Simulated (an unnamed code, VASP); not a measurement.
# Cross-check of In8P8CF4 between VASP and the unnamed code, part 2 of 2

Wanted: the spread between two codes on one cell, functional and k mesh.

VASP 6.6.1 and the unnamed code.

So far: Starting point; the unnamed code: single point, PBE with D3(BJ).

The database entry behind the starting cell differs from later determinations by our own check (0.1 to 0.3 % short, probably kX units), so it need not match the best structure at ambient conditions.

## Step 3: VASP: single point, PBE with D3(BJ)

Level of this step: PBE with D3(BJ); plane waves and PAW (P, In_d, F, C) (VASP).

The same cell, functional, mesh and smearing now go to VASP, with its own data sets and cutoff.

Lines of VASP's logs that name or quote its potential files are left out.

INCAR reads:

```
SYSTEM = In8P8CF4
PREC = Normal
ENCUT = 400
EDIFF = 1E-05
NELM = 120
ISMEAR = 0
SIGMA = 0.05
LREAL = Auto
ALGO = Fast
GGA = PE
IVDW = 12
NBANDS = 109
LORBIT = 11
LWAVE = .FALSE.
LCHARG = .FALSE.
NCORE = 4
IDIPOL = 3
LDIPOL = .TRUE.
DIPOL = 0.5 0.5 0.47
ISYM = 0
```

POSCAR reads:

```
In8P8CF4
1.0
    8.2887056891      0.0000000000      0.0000000000
   -4.1443528445      7.1782296912      0.0000000000
    0.0000000000      0.0000000000     24.2930124097
P In F C
8 8 4 1
Direct
    0.5000000000      0.0000000000      0.3223149100
    0.5000000000      0.5000000000      0.3223149100
    0.0000000000      0.0000000000      0.3223149100
    0.0000000000      0.5000000000      0.3223149100
    0.6607519170      0.8357771163      0.4712530377
    0.6626755366      0.3277107320      0.4719035571
    0.1709142693      0.8375937173      0.4713300415
    0.1637270772      0.3302636319      0.4720820051
    0.1666666700      0.8333333300      0.3571381900
    0.1666666700      0.3333333300      0.3571381900
    0.6666666700      0.8333333300      0.3571381900
    0.6666666700      0.3333333300      0.3571381900
    0.3280563180      0.6627317427      0.4998192584
    0.3322301049      0.1677846758      0.5029291859
    0.8317114807      0.6671787402      0.4870310177
    0.8326305496      0.1664937195      0.5023625657
    0.8818062860      0.6827054545      0.6232390663
    0.6568173232      0.4663562246      0.6731369460
    0.7842881077      0.7604300431      0.6971574444
    0.6050577747      0.6580695551      0.6241309278
    0.7317316623      0.6417973332      0.6544734406
```

KPOINTS reads:

```
Automatic mesh
0
Gamma
2 2 1
0 0 0
```

PAW data sets: P, In_d, F and C (PBE family, release 64).

Command:

```
$ mpirun -np 4 vasp_std
```

Numbers of over 12 decimals in the logs are rounded to 6 here.

The log of the run:

```text
[banner, memory and clock lines left out]
running    4 mpi-ranks, on    1 nodes
 distrk:  each k-point on    4 cores,    1 groups
 distr:  one band on    4 cores,    1 groups

 POSCAR found type information on POSCAR P InF C
 POSCAR found :  4 types and      21 ions
 LDA part: xc-table for (Slater+PW92), standard interpolation
 POSCAR, INCAR and KPOINTS ok, starting setup
 FFT: planning ... GRIDC
 FFT: planning ... GRID_SOFT
 FFT: planning ... GRID
 WAVECAR not read
 entering main loop
       N       E                     dE             d eps       ncg     rms          rms(c)
DAV:   1     0.151633696732E+04    0.15163E+04   -0.64217E+04  1072   0.111E+03
DAV:   2     0.134639553571E+03   -0.13817E+04   -0.13340E+04  1060   0.320E+02
DAV:   3    -0.844214496974E+02   -0.21906E+03   -0.21505E+03  1112   0.164E+02
DAV:   4    -0.935046504917E+02   -0.90832E+01   -0.90519E+01  1032   0.368E+01
DAV:   5    -0.938842064350E+02   -0.37956E+00   -0.37939E+00  1144   0.661E+00    0.195E+01
RMM:   6    -0.866767219341E+02    0.72075E+01   -0.17743E+01  1084   0.111E+01    0.106E+01
RMM:   7    -0.872810740711E+02   -0.60435E+00   -0.55709E+00  1138   0.614E+00    0.608E+00
RMM:   8    -0.860816555320E+02    0.11994E+01   -0.13542E+00  1127   0.339E+00    0.270E+00
RMM:   9    -0.863094301360E+02   -0.22777E+00   -0.78032E-01  1127   0.287E+00    0.216E+00
RMM:  10    -0.860890961453E+02    0.22033E+00   -0.22116E-01  1188   0.148E+00    0.118E+00
RMM:  11    -0.860537407508E+02    0.35355E-01   -0.64092E-02  1297   0.807E-01    0.121E+00
RMM:  12    -0.860484987020E+02    0.52420E-02   -0.11375E-02  1481   0.320E-01    0.122E+00
RMM:  13    -0.860506752611E+02   -0.21766E-02   -0.28771E-03  1481   0.139E-01    0.139E+00
RMM:  14    -0.860128574584E+02    0.37818E-01   -0.23784E-02  1283   0.263E-01    0.434E-01
[...]
RMM:  22    -0.860086247227E+02    0.38306E-04   -0.65775E-05   911   0.196E-02    0.556E-02
RMM:  23    -0.860086832369E+02   -0.58514E-04   -0.50515E-05   858   0.171E-02    0.296E-02
RMM:  24    -0.860087833652E+02   -0.10013E-03   -0.16332E-05   707   0.158E-02    0.121E-02
RMM:  25    -0.860088510465E+02   -0.67681E-04   -0.98187E-06   696   0.123E-02    0.468E-03
RMM:  26    -0.860088858355E+02   -0.34789E-04   -0.57558E-06   672   0.965E-03    0.798E-03
RMM:  27    -0.860089017679E+02   -0.15932E-04   -0.38979E-06   662   0.853E-03    0.393E-03
RMM:  28    -0.860089159658E+02   -0.14198E-04   -0.38089E-06   597   0.669E-03    0.391E-03
RMM:  29    -0.860089204429E+02   -0.44771E-05   -0.30108E-06   565   0.646E-03
   1 F= -.89484752E+02 E0= -.89474292E+02  d E =-.209212E-01
```

From OUTCAR (step 3):

```text
ion  position               nearest neighbor table
   1  0.500  0.000  0.322-  12 2.54   9 2.54  11 2.54
   2  0.500  0.500  0.322-  11 2.54  10 2.54  12 2.54
   3  0.000  0.000  0.322-  10 2.54  11 2.54   9 2.54
   4  0.000  0.500  0.322-   9 2.54  12 2.54  10 2.54
   5  0.661  0.836  0.471-  15 2.47  13 2.49  16 2.49  11 2.77
   6  0.663  0.328  0.472-  15 2.46  14 2.49  16 2.49  12 2.79
   7  0.171  0.838  0.471-  15 2.46  13 2.48  14 2.49   9 2.77
   8  0.164  0.330  0.472-  13 2.48  16 2.49  14 2.49  10 2.79
   9  0.167  0.833  0.357-   4 2.54   1 2.54   3 2.54   7 2.77  15 3.97
  10  0.167  0.333  0.357-   3 2.54   2 2.54   4 2.54   8 2.79
  11  0.667  0.833  0.357-   2 2.54   3 2.54   1 2.54   5 2.77  15 3.95
  12  0.667  0.333  0.357-   1 2.54   4 2.54   2 2.54   6 2.79  15 3.96
  13  0.328  0.663  0.500-   8 2.48   7 2.48   5 2.49
  14  0.332  0.168  0.503-   6 2.49   8 2.49   7 2.49
  15  0.832  0.667  0.487-   6 2.46   7 2.46   5 2.47  11 3.95  12 3.96   9 3.97
  16  0.833  0.166  0.502-   8 2.49   6 2.49   5 2.49
  17  0.882  0.683  0.623-  21 1.35
  18  0.657  0.466  0.673-  21 1.34
  19  0.784  0.760  0.697-  21 1.34
  20  0.605  0.658  0.624-  21 1.34
  21  0.732  0.642  0.654-  18 1.34  19 1.34  20 1.34  17 1.35

 Found      4 irreducible k-points:

   k-points           NKPTS =      4   k-points in BZ     NKDIM =      4   number of bands    NBANDS=    109

   dimension x,y,z NGX =    42 NGY =   42 NGZ =  120
   dimension x,y,z NGXF=    84 NGYF=   84 NGZF=  240

   ENCUT  =  400.0 eV  29.40 Ry    5.42 a.u.  13.52 13.52 39.62*2*pi/ulx,y,z

   NELECT =     176.0000    total number of electrons

 k-points in reciprocal lattice and weights: Automatic mesh
   0.00000000  0.00000000  0.00000000       0.250
   0.50000000 -0.00000000  0.00000000       0.250
   0.00000000  0.50000000  0.00000000       0.250
   0.50000000  0.50000000  0.00000000       0.250

 dipolmoment           0.000000      0.000000     -0.913421 electrons x Angstroem

 average (electrostatic) potential at core
       1 -88.6430       2 -88.7450       3 -88.7426       4 -88.7442       5 -90.2422
       6 -90.2443       7 -90.2499       8 -90.2760       9-101.8122      10-101.8345
      11-101.8118      12-101.8137      13-103.2748      14-103.2186      15-103.3243
      16-103.2250      17 -85.8956      18 -85.8632      19 -85.8703      20 -85.8709
      21 -65.2508

 E-fermi :  -1.0487

 k-point     1 :       0.0000    0.0000    0.0000
  band No.  band energies     occupation
    ...
     85      -2.1384      2.00000
     86      -1.9494      2.00000
     87      -1.0727      1.50265
     88      -1.0722      1.49335
     89      -1.0420      0.84922
     90      -0.8599      0.00000
     91      -0.8124      0.00000
     92      -0.4597      0.00000
     93      -0.1268      0.00000
     94       0.0922      0.00000
    ...

 k-point     2 :       0.5000   -0.0000    0.0000
  band No.  band energies     occupation
    ...
     84      -2.0962      2.00000
     85      -1.7882      2.00000
     86      -1.7526      2.00000
     87      -1.6412      2.00000
     88      -1.5807      2.00000
     89      -0.9586      0.01078
     90      -0.8577      0.00000
     91      -0.6116      0.00000
     92      -0.0593      0.00000
     93       0.4603      0.00000
    ...

 k-point     3 :       0.0000    0.5000    0.0000
  band No.  band energies     occupation
    ...
     84      -2.0733      2.00000
     85      -1.7896      2.00000
     86      -1.7512      2.00000
     87      -1.6425      2.00000
     88      -1.5753      2.00000
     89      -0.9968      0.14169
     90      -0.7751      0.00000
     91      -0.6666      0.00000
     92      -0.0674      0.00000
     93       0.4686      0.00000
    ...

 Edisp (eV)   -3.47583

  Total      -0.38440    -0.33618    -6.10735    -0.03319    -0.04127     0.03244
  in kB      -0.42610    -0.37265    -6.76983    -0.03679    -0.04575     0.03596
  external pressure =       -2.52 kB  Pullay stress =        0.00 kB

  energy-cutoff  :      400.00
  volume of cell :     1445.39
      direct lattice vectors                 reciprocal lattice vectors
     8.288705689  0.000000000  0.000000000     0.120646098  0.069655057  0.000000000
    -4.144352845  7.178229691  0.000000000     0.000000000  0.139310114  0.000000000
     0.000000000  0.000000000 24.293012410     0.000000000  0.000000000  0.041164100

 POSITION                                       TOTAL-FORCE (eV/Angst)
 -----------------------------------------------------------------------------------
      4.14435      0.00000      7.83000        -0.009528      0.003805      0.365923
      2.07218      3.58911      7.83000         0.000898      0.011791      0.450269
      0.00000      0.00000      7.83000        -0.007957     -0.013886      0.449053
     -2.07218      3.58911      7.83000        -0.016227      0.012752      0.450595
      2.01302      5.99940     11.44816         0.004497      0.020471      0.030114
      4.13457      2.35238     11.46396         0.003588     -0.032520      0.002905
     -2.05463      6.01244     11.45003         0.017941      0.025425      0.006487
     -0.01164      2.37071     11.46829         0.004832     -0.011755      0.020216
     -2.07218      5.98186      8.67596         0.109755      0.079288     -0.429417
      0.00000      2.39274      8.67596        -0.001421     -0.010967     -0.381029
      2.07218      5.98186      8.67596        -0.115015      0.078516     -0.425799
      4.14435      2.39274      8.67596        -0.004298     -0.142640     -0.403170
     -0.02743      4.75724     12.14212         0.002074     -0.026366     -0.088968
      2.05840      1.20440     12.21766        -0.003769      0.014569     -0.005121
      4.12879      4.78916     11.83145         0.021845     -0.006021     -0.079215
      6.21142      1.19513     12.20390         0.010086      0.012108     -0.002333
      4.47966      4.90062     15.14035        -0.010690      0.002776     -0.003533
      3.51142      3.34761     16.35252         0.010230     -0.020092      0.029241
      3.34924      5.45854     16.93605        -0.002987      0.007287      0.023559
      2.28787      4.72377     15.16202        -0.000587      0.008372     -0.011171
      3.40527      4.60697     15.89913        -0.013268     -0.012913      0.001394
 -----------------------------------------------------------------------------------
    total drift:                                0.087782     -0.057061      0.139511

  FREE ENERGIE OF THE ION-ELECTRON SYSTEM (eV)
  ---------------------------------------------------
  free  energy   TOTEN  =       -89.4847523226 eV

  energy  without entropy=      -89.4638310787  energy(sigma->0) =      -89.47429170

 vacuum level on the upper side and lower side of the slab         1.639         4.394

 total charge
# of ion       s       p       d       tot
------------------------------------------
    1        1.067   1.406   0.000   2.472
    2        1.069   1.402   0.000   2.471
    3        1.069   1.402   0.000   2.471
    4        1.069   1.403   0.000   2.471
    5        1.059   1.457   0.000   2.516
    6        1.060   1.455   0.000   2.515
    7        1.060   1.457   0.000   2.517
    8        1.061   1.449   0.000   2.511
    9        0.850   0.706   9.887  11.443
   10        0.851   0.701   9.886  11.439
   11        0.850   0.706   9.887  11.443
   12        0.850   0.703   9.886  11.440
   13        0.895   0.690   9.883  11.468
   14        0.899   0.683   9.882  11.463
   15        0.889   0.709   9.886  11.484
   16        0.898   0.684   9.882  11.464
   17        1.789   4.392   0.000   6.181
   18        1.788   4.395   0.000   6.183
   19        1.788   4.395   0.000   6.183
   20        1.789   4.393   0.000   6.182
   21        0.782   1.537   0.000   2.318
--------------------------------------------------
tot         23.431  36.126  79.079 138.636

[... 1 further part left out ...]
```

The gap is under twice the smearing width, so the edge states are partly filled and the run can't tell a small gap from a semimetal.

## Step 4: Side by side

Known differences besides the potentials themselves: the cutoff is 420 eV in the unnamed code and 400 eV in VASP (PREC = Normal, projectors in real space); VASP leaves aspherical gradient terms in its spheres out (LASPH is not set), the unnamed code keeps them. Total energies have different zeros and are not compared.

Forces on 9 of the 21 atoms, those with the largest forces and the largest differences (eV/Å; atoms numbered as in POSCAR):

| atom | unnamed code x, y, z | VASP x, y, z |
| --- | --- | --- |
| P2 | 0.005, 0.009, 0.456 | 0.001, 0.012, 0.450 |
| P3 | -0.004, -0.016, 0.454 | -0.008, -0.014, 0.449 |
| P4 | -0.012, 0.010, 0.456 | -0.016, 0.013, 0.451 |
| In9 | 0.114, 0.078, -0.440 | 0.110, 0.079, -0.429 |
| In11 | -0.111, 0.077, -0.435 | -0.115, 0.079, -0.426 |
| In12 | 0.000, -0.146, -0.413 | -0.004, -0.143, -0.403 |
| F18 | -0.017, 0.356, -0.114 | 0.010, -0.020, 0.029 |
| F19 | 0.018, -0.248, -0.282 | -0.003, 0.007, 0.024 |
| F20 | 0.332, -0.025, 0.210 | -0.001, 0.008, -0.011 |

The forces differ by 101 meV/Å r.m.s., which is 65.5 % of the r.m.s. force of 0.15 eV/Å (both taken over all components).

## Step 5: Other set-ups

Further runs change the set-up of one program: the unnamed code's method, potentials or start, or VASP's data sets, cutoff or form of LDA. The table gives the unnamed code less VASP for each quantity, since a change that brings one quantity closer may part another.

| run | r.m.s. force difference (meV/Å) |
| --- | --- |
| as above | 101 |
| norm-conserving potentials (cutoff 1320 eV) | 83 |

The further unnamed-code run took 60 s on 8 threads of Arm Neoverse V1, shared host.

## Step 6: Results

| Property | Result |
| --- | --- |
| r.m.s. force difference (single point, PBE with D3(BJ)) | 101 meV/Å |

In words: The r.m.s. force difference is 101 meV/Å (single point, PBE with D3(BJ)), beyond the 12 meV/Å picked in this series as the mark of a large difference. For single point, PBE with D3(BJ), no further run moves any of the tabulated differences by more than a quarter of its size. 1 further run of this series is not shown here. How closely two codes agree says nothing of how well the functional describes the real material.

[Lines on the potential files, build, host, timing and source positions are cut from VASP's logs without a mark.]

[Logs are printed without paths, hosts, clocks, repeated set-up lines and the standing remarks that a program may print on its own settings, such as how far it seeks lower states.]

[Hosts, paths, dates, database ids (printed as entryN), source tags and the programs' standing remarks are cut or masked in the printed files.]
